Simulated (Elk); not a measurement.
```xyz
2
Lattice="0.0000 2.1414 2.1414 2.1414 0.0000 2.1414 2.1414 2.1414 0.0000" Properties=species:S:1:pos:R:3 pbc="T T T"
Ti     0.0000     0.0000     0.0000
N      2.1414     2.1414     2.1414
```

Method of the run: PBE+U, all-electron FP-LAPW, Elk's shipped species files, APW+lo basis with extra local orbitals in Elk.

The set-up and first iterations of an Elk log for TiN (Fm-3m, 2 atoms in the cell):

```
│ Elk code version 10.2.4 │

All units are atomic (Hartree, Bohr, etc.)

│ Ground-state run starting from atomic densities │

Lattice vectors :
   0.000000000       4.046672752       4.046672752
   4.046672752       0.000000000       4.046672752
   4.046672752       4.046672752       0.000000000

Unit cell volume      :    132.5330678
Brillouin zone volume :    1.871609987

Muffin-tin inner radius fraction :   0.1000000000E-01

Nuclei treated as point charges

Species :    1 (Ti)
 parameters loaded from : Ti.in
 name : titanium
 nuclear charge    :   -22.00000000
 electronic charge :    22.00000000
 atomic mass :    87256.20310
 muffin-tin radius :    2.283813001
 number of radial points in muffin-tin :    497
 atomic positions (lattice), magnetic fields (Cartesian) :
   1 :   0.00000000  0.00000000  0.00000000    0.00000000  0.00000000  0.00000000

Species :    2 (N)
 parameters loaded from : N.in
 name : nitrogen
   [... lines left out ...]
 potential will be trimmed for |G| > 2 gkmax
Constant for pseudocharge density :    8
Radial integration step length :    4

G-vector grid sizes :     27    27    27
Number of G-vectors :     6183

Maximum angular momentum used for
 APW functions                      :    8
 outer part of muffin-tin           :    6
 inner part of muffin-tin           :    2

Total nuclear charge    :   -29.00000000
Total core charge       :    12.00000000
Total valence charge    :    17.00000000
Total excess charge     :    0.000000000
Total electronic charge :    29.00000000

Effective Wigner radius, rₛ :    1.029467280

Number of empty states         :    8
Total number of valence states :   17
Total number of core states    :   12

Conduction state local-orbitals added automatically
Total number of local-orbitals :  144

Exchange-correlation functional :     20     0     0
 Perdew-Burke-Ernzerhof, Phys. Rev. Lett. 77, 3865 (1996)
 gradient requirement :    1
 generalised gradient approximation (GGA)

DFT+U calculation
 fully localised limit (FLL)
 see Phys. Rev. B 52, R5467 (1995)
 species :    1 (Ti), l =  2, U =   0.14699700, J =   0.00000000

Smearing type :    3
 Fermi-Dirac
Smearing width :   0.1837470000E-02
Effective electronic temperature (K) :    580.2271348

Mixing type :    3
 Broyden mixing, J. Phys. A: Math. Gen. 17, L317 (1984)

Kohn-Sham potential initialised from atomic data
│ Self-consistent loop started │
│ Loop number : 1 │
 total energy                :     -908.274013353
│ Loop number : 2 │
 total energy                :     -907.657345656
RMS change in Kohn-Sham potential (target) :    1.768890443     (  0.1000000000E-05)
Absolute change in total energy (target)   :   0.6166676966     (  0.1000000000E-03)
│ Loop number : 3 │
 total energy                :     -907.914065091
RMS change in Kohn-Sham potential (target) :    1.775062794     (  0.1000000000E-05)
Absolute change in total energy (target)   :   0.1025525106     (  0.1000000000E-03)
│ Loop number : 4 │
 total energy                :     -908.045496596
RMS change in Kohn-Sham potential (target) :    1.774380168     (  0.1000000000E-05)
Absolute change in total energy (target)   :   0.1570696326     (  0.1000000000E-03)
│ Loop number : 5 │
 total energy                :     -910.040698582
RMS change in Kohn-Sham potential (target) :    1.694701763     (  0.1000000000E-05)
Absolute change in total energy (target)   :    2.034469394     (  0.1000000000E-03)
│ Loop number : 6 │
 total energy                :     -920.002542131
RMS change in Kohn-Sham potential (target) :    1.440322309     (  0.1000000000E-05)
Absolute change in total energy (target)   :    10.47046090     (  0.1000000000E-03)
│ Loop number : 7 │
 total energy                :     -957.206829709
RMS change in Kohn-Sham potential (target) :    2.442245411     (  0.1000000000E-05)
   [... lines left out ...]
```

Will this run converge, and how will it end?

The run converged in 26 iterations. Its thresholds were met; that alone does not show that basis and mesh suffice. It ends on: free energy E − TS -24726.2915 eV; Fermi level (on the code's own zero) 12.41 eV; Hubbard energy 0.305 eV. The log goes on:

```
Absolute change in total energy (target)   :   0.9177899997E-01 (  0.1000000000E-03)
│ Loop number : 18 │
 total energy                :     -908.668366802
   [... lines left out ...]
 total energy                :     -908.674335668
RMS change in Kohn-Sham potential (target) :   0.2066906473E-04 (  0.1000000000E-05)
Absolute change in total energy (target)   :   0.4808218386E-03 (  0.1000000000E-03)
│ Loop number : 24 │
 total energy                :     -908.674488589
RMS change in Kohn-Sham potential (target) :   0.1164411302E-05 (  0.1000000000E-05)
Absolute change in total energy (target)   :   0.3271517483E-04 (  0.1000000000E-03)
│ Loop number : 25 │
 total energy                :     -908.674480164
RMS change in Kohn-Sham potential (target) :   0.6645923018E-06 (  0.1000000000E-05)
Absolute change in total energy (target)   :   0.2452917442E-06 (  0.1000000000E-03)
Convergence targets achieved

│ Loop number : 26 │

Energies :
 Fermi                       :     0.456232600115
 DFT+U                       :     0.112053148681E-01
 total energy                :     -908.674451642

Density of states at Fermi energy :    22.22214382
 (states/Hartree/unit cell)

Estimated indirect band gap :   0.5700012928E-03
 from k-point     24 to k-point     75
Estimated direct band gap   :   0.9836777299E-02
 at k-point     24

Charges :
 core                        :    12.00000000
 valence                     :    17.00000000
 interstitial                :    2.430016196
 muffin-tins (core leakage)
  species :    1 (Ti)
   atom    1                 :    20.18902264     (  0.2109443287E-08)
  species :    2 (N)
   atom    1                 :    6.380961164     (  0.4676317658E-06)
 total in muffin-tins        :    26.56998380
 total calculated charge     :    29.00583976
 total charge                :    29.00000000
 error                       :   0.5839764850E-02

│ Self-consistent loop stopped │
```

The starting cell comes from a database of computed structures (which also holds hypothetical and non-ambient phases and stackings), without a prior relaxation at this level. Its lattice was rescaled by a random factor within 2.5 % of one. Spin polarisation is off, so a magnetic state, if there is one, cannot be reached. The U value is a test value, and with U on an open shell several self-consistent states can exist. Values depend on the basis (sphere radii, cutoffs, local orbitals), which need not be converged. The log's line on a gap gives a spacing of levels on this mesh, which the program prints for metals too.

The run was DFT, PBE+U, all-electron FP-LAPW, Elk's shipped species files, APW+lo basis with extra local orbitals. Main settings of its input:

* **xctype**: 20
* **rgkmax**: 8
* **stype**: 3
* **swidth**: 0.00183747 Ha
* **dft+u**: [[1, 1], [1, 2, 0.146997, 0.0]] Ha
* **ngridk**: 17 17 17
* **gmaxvr**: 14 1/bohr
* **nxlo**: 2
* **lorbcnd**: true
* **lmaxi**: 2
